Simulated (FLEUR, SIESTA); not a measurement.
A FLEUR input for a self-consistent single point of ScHO2 (P1, 4 atoms in the cell) (DFT, LDA (Perdew-Zunger), all-electron FLAPW (FLEUR), scalar-relativistic valence):

Input of the input generator:

```
ScHO2 crystal
&input film=f /
3.0549123476 1.7637549541 8.5622034613
-3.0549123476 1.7637549541 8.5622034613
0.0000000000 -3.5275084447 8.5622037627
1.0
1.0 1.0 1.0

4
21 0.0676890000 0.0191600000 -0.0496360000
1 0.4804240000 0.5029750000 0.4965640000
8 0.5700080000 0.5675910000 0.6116040000
8 0.3818790000 0.4102750000 0.4414680000

&comp jspins=1 /
&exco xctyp='pz' /
&kpt div1=8 div2=8 div3=8 gamma=t /
&end /
```

```xml
<?xml version="1.0" encoding="UTF-8" standalone="no"?>
<fleurInput fleurInputVersion="0.39">
   <comment>
      ScHO2 crystal                                                                                       
   </comment>
   <calculationSetup>
      <cutoffs Kmax="4.8" Gmax="19.2" GmaxXC="19.2" numbands="0"/>
      <scfLoop itmax="60" minDistance="0.00001" maxIterBroyd="25" imix="Anderson" alpha="0.05" precondParam="0.0" spinf="2.0"/>
      <coreElectrons ctail="T" frcor="F" kcrel="0" coretail_lmax="0"/>
      <xcFunctional name="pz" relativisticCorrections="F"/>
      <magnetism jspins="1"/>
      <soc l_soc="F" theta="0.0" phi="0.0" spav="F"/>
      <expertModes spex="0" secvar="F"/>
      <geometryOptimization l_f="T" forcealpha="1.0" forcemix="BFGS" epsdisp="0.00001" epsforce="0.00001"/>
      <ldaU l_linMix="F" mixParam="0.05" spinf="1.0"/>
   </calculationSetup>
   <cell>
      <bzIntegration valenceElectrons="24.0" mode="hist" fermiSmearingEnergy="0.0001">
         <kPointListSelection listName="default-1"/>
         <!-- k-points included here -->
         <xi:include xmlns:xi="http://www.w3.org/2001/XInclude" href="kpts.xml"> </xi:include>
      </bzIntegration>
      <!-- symmetry operations included here -->
      <xi:include xmlns:xi="http://www.w3.org/2001/XInclude" href="sym.xml"> </xi:include>
      <bulkLattice scale="1.0">
         <bravaisMatrix>
            <row-1>    3.0549123476000002     1.7637549540999999     8.5622034612999993</row-1>
            <row-2>   -3.0549123476000002     1.7637549540999999     8.5622034612999993</row-2>
            <row-3>    0.0000000000000000    -3.5275084447000000     8.5622037626999994</row-3>
         </bravaisMatrix>
      </bulkLattice>
   </cell>
   <atomSpecies>
      <species name="Scandium (Sc)" element="Sc" atomicNumber="21">
         <mtSphere radius="2.09" gridPoints="737" logIncrement="0.016"/>
         <atomicCutoffs lmax="8" lnonsphr="6"/>
         <electronConfig flipSpins="F">
            <coreConfig>(1s1/2) (2s1/2) (2p1/2) (2p3/2)</coreConfig>
            <valenceConfig>(3s1/2) (3p1/2) (3p3/2) (4s1/2) (3d3/2) (3d5/2)</valenceConfig>
            <stateOccupation state="(3d3/2)" spinUp="0.2" spinDown="0.2"/>
            <stateOccupation state="(3d5/2)" spinUp="0.3" spinDown="0.3"/>
         </electronConfig>
         <energyParameters s="4" p="4" d="3" f="4"/>
         <lo type="SCLO" l="0" n="3" eDeriv="0"/>
         <lo type="SCLO" l="1" n="3" eDeriv="0"/>
      </species>
      <species name="Hydrogen (H)" element="H" atomicNumber="1">
         <mtSphere radius="0.84" gridPoints="299" logIncrement="0.027"/>
         <atomicCutoffs lmax="6" lnonsphr="4"/>
         <electronConfig flipSpins="F">
            <coreConfig></coreConfig>
            <valenceConfig>(1s1/2)</valenceConfig>
            <stateOccupation state="(1s1/2)" spinUp="0.5" spinDown="0.5"/>
         </electronConfig>
         <energyParameters s="1" p="2" d="3" f="4"/>
      </species>
      <species name="Oxygen (O)" element="O" atomicNumber="8">
         <mtSphere radius="1.09" gridPoints="387" logIncrement="0.027"/>
         <atomicCutoffs lmax="6" lnonsphr="4"/>
         <electronConfig flipSpins="F">
            <coreConfig>(1s1/2)</coreConfig>
            <valenceConfig>(2s1/2) (2p1/2) (2p3/2)</valenceConfig>
            <stateOccupation state="(2p1/2)" spinUp="0.6666666666667" spinDown="0.6666666666667"/>
            <stateOccupation state="(2p3/2)" spinUp="1.3333333333333" spinDown="1.3333333333333"/>
         </electronConfig>
         <energyParameters s="2" p="2" d="3" f="4"/>
      </species>
   </atomSpecies>
   <atomGroups>
      <atomGroup species="Scandium (Sc)">
         <relPos label="                   1">.0676890000 .0191600000 -.0496360000</relPos>
         <force calculate="T" relaxXYZ="TTT"/>
      </atomGroup>
      <atomGroup species="Hydrogen (H)">
         <relPos label="                   2">.4804240000 -.4970250000 .4965640000</relPos>
         <force calculate="T" relaxXYZ="TTT"/>
      </atomGroup>
      <atomGroup species="Oxygen (O)">
         <relPos label="                   3">-.4299920000 -.4324090000 -.3883960000</relPos>
         <force calculate="T" relaxXYZ="TTT"/>
      </atomGroup>
      <atomGroup species="Oxygen (O)">
         <relPos label="                   4">.3818790000 .4102750000 .4414680000</relPos>
         <force calculate="T" relaxXYZ="TTT"/>
      </atomGroup>
   </atomGroups>
   <output dos="F" band="F" slice="F">
      <checks vchk="F" cdinf="F"/>
      <bandDOS minEnergy="-.5*Htr" maxEnergy="0.5*Htr" sigma="0.015" storeEVData="T"/>
      <vacuumDOS vacdos="F" integ="F" star="F" nstars="0" locx1="0.0" locy1="0.0" locx2="0.0" locy2="0.0" nstm="0" tworkf="0.0"/>
      <unfoldingBand unfoldBand="F" supercellX="1" supercellY="1" supercellZ="1"/>
      <plotting iplot="0" polar="F">
         <plot TwoD="T" vec1="  1.0  0.0  0.0" vec2="  0.0  1.0  0.0" vec3="  0.0  0.0  1.0" zero="  0.0  0.0  0.0" file="plot"/>
      </plotting>
      <chargeDensitySlicing numkpt="0" minEigenval="0.0" maxEigenval="0.0" nnne="0" pallst="F"/>
      <specialOutput eonly="F"/>
      <magneticCircularDichroism mcd="F" energyLo="-10.0" energyUp="0.0"/>
   </output>
  <!-- We include the file relax.xml here to enable relaxations (see documentation) -->
  <xi:include xmlns:xi="http://www.w3.org/2001/XInclude" href="relax.xml"> <xi:fallback/> </xi:include>
</fleurInput>
```

### Question
Translate this input to SIESTA.

### Answer
This is the input that was run; spellings and numerical settings could be chosen otherwise.

```
# files in the folder: Sc.psml H.psml O.psml (PseudoDojo LDA standard)
SystemName  ScHO2
SystemLabel siesta

NumberOfAtoms                4
NumberOfSpecies              3
%block ChemicalSpeciesLabel
  1 21 Sc
  2 1 H
  3 8 O
%endblock ChemicalSpeciesLabel
LatticeConstant              1.0 Bohr
%block LatticeVectors
     3.054912356    1.763755091    8.562203562
    -3.054912356    1.763755091    8.562203562
     0.000000000   -3.527508293    8.562203562
%endblock LatticeVectors
AtomicCoordinatesFormat      Ang
%block AtomicCoordinatesAndAtomicSpecies
     0.078451496    0.173713938    0.168609238  1
    -0.036455721   -0.009079959    6.705598396  2
     0.003907298   -0.079901607    7.925504104  3
    -0.045904690   -0.084729940    5.589446293  3
%endblock AtomicCoordinatesAndAtomicSpecies

XC.functional                LDA
XC.authors                   PW92
PAO.BasisSize                DZP
PAO.EnergyShift              0.01 Ry
MeshCutoff                   350 Ry
%block kgrid.MonkhorstPack
    8   0   0  0.0
    0   8   0  0.0
    0   0   8  0.0
%endblock kgrid.MonkhorstPack
OccupationFunction           FD
ElectronicTemperature        10 K

MaxSCFIterations             150
SCF.Mixer.Method             Pulay
SCF.Mixer.Weight             0.25
SCF.Mixer.History            6
SCF.DM.Tolerance             1.0E-05
Diag.ParallelOverK           true
WriteForces                  true
```

Basis settings and potentials, where a program has them, do not carry over. This input uses DFT, LDA PW92, numerical atomic orbitals DZP, PseudoDojo LDA standard norm-conserving potentials (rewritten from UPF to PSML). LDA parametrisations can differ slightly between programs.

The starting cell comes from a database of computed structures (which also holds hypothetical and non-ambient phases and stackings), without a prior relaxation at this level. Its atoms were displaced at random from the sites of space group no. 166.
